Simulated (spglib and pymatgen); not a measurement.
Film: Zr6Ga2Co, P-62m (No. 189), a = b = 7.8266 Å, c = 3.3560 Å, α = β = 90.00°, γ = 120.00°.

Substrate: Ge, Fd-3m, origin choice 1 (No. 227), a = b = c = 5.6749 Å, α = β = γ = 90.00°; face (111).

Problem. Find a small coincidence cell for low-index faces of Zr6Ga2Co on Ge (111), and its misfit.

Solution. One answer among several that fit: lattice matching after Zur and McGill, cells up to 250 Å², about 3 % in length and 1 % in angle, strain as put on the film; geometry alone, chemistry at the interface ignored.

```
film face  film meshes  substrate meshes  area (Å²)  side 1 (Å)  side 2 (Å)  angle (°)  strain 1 (%)  strain 2 (%)
---------  -----------  ----------------  ---------  ----------  ----------  ---------  ------------  ------------
(001)                1                 4       55.8        8.03        8.03       60.0          +2.5          +2.5
(100)                4                 8      111.6       10.62       10.62       81.8          +3.0          +3.0
(110)             none                 –          –           –           –          –             –             –
(101)             none                 –          –           –           –          –             –             –
```

Ge: Coordinates from mp-32 of the Materials Project (computed, not measured).

Structure: Materials Project mp-22167, relaxed with DFT. Worked out with spglib and pymatgen to 0.01 Å.
